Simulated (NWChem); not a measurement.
Two isomers of C$_{2}$H$_{4}$F$_{2}$OSi, each optimised at PBE0/def2-SVP with NWChem. Flexible species stand in one conformer each, which need not be the lowest. 

A: O[Si@H](F)/C=C\F
B: FC1(F)OC[SiH2]1

Problem. Which is lower in energy, by how much, and how do their other properties compare?

Solution. A is lower by 73.7 kcal/mol in electronic energy; with zero-point energies, B − A = 72.5 kcal/mol.
|  | A | B |
|---|---|---|
| highest occupied level (eV) | -8.27 | -8.50 |
| orbital gap (eV) | 7.57 | 8.16 |
| dipole (D) | 3.07 | 3.50 |
| highest harmonic frequency (cm⁻¹) | 3917 | 3147 |
| zero-point energy (kcal/mol) | 39.1 | 37.8 |
